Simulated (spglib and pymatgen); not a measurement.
**Lu₂Mo₂C₃ in C2/m**

```cif
data_C6Lu4Mo4
_chemical_formula_sum 'Lu4 Mo4 C6'
_space_group_name_H-M_alt 'C2/m'
_space_group_IT_number 12
_space_group_name_Hall '-C 2y'
_cell_length_a 11.20144
_cell_length_b 3.32862
_cell_length_c 5.57853
_cell_angle_alpha 90.000
_cell_angle_beta 109.235
_cell_angle_gamma 90.000
loop_
_atom_site_label
_atom_site_type_symbol
_atom_site_symmetry_multiplicity
_atom_site_Wyckoff_symbol
_atom_site_fract_x
_atom_site_fract_y
_atom_site_fract_z
_atom_site_occupancy
Lu1 Lu 4 i 0.11596 0.50000 0.31730 1
Mo1 Mo 4 i 0.35222 0.50000 0.13279 1
C1 C 4 i 0.27008 0.00000 0.24816 1
C2 C 2 a 0.00000 0.00000 0.00000 1
```

Q: Describe the stacking of atomic layers parallel to (001) and the surface mesh of an ideal cut.

A: Surface mesh 3.329 Å × 5.843 Å, angle 106.5°, area 18.64 Å². The stacking repeats (up to a lateral shift) every 5.267 Å. Layers (atoms within 0.1 Å grouped), per mesh:

| layer | height (Å) | atoms | gap to next (Å) |
|---|---|---|---|
| 1 | 0.00 | Lu | 0.36 |
| 2 | 0.36 | C | 0.61 |
| 3 | 0.97 | Mo | 0.70 |
| 4 | 1.67 | C | 0.70 |
| 5 | 2.37 | Mo | 0.61 |
| 6 | 2.98 | C | 0.36 |
| 7 | 3.34 | Lu | 1.92 |

Structure: Materials Project mp-973756, relaxed with DFT. Worked out with spglib and pymatgen to 0.01 Å.
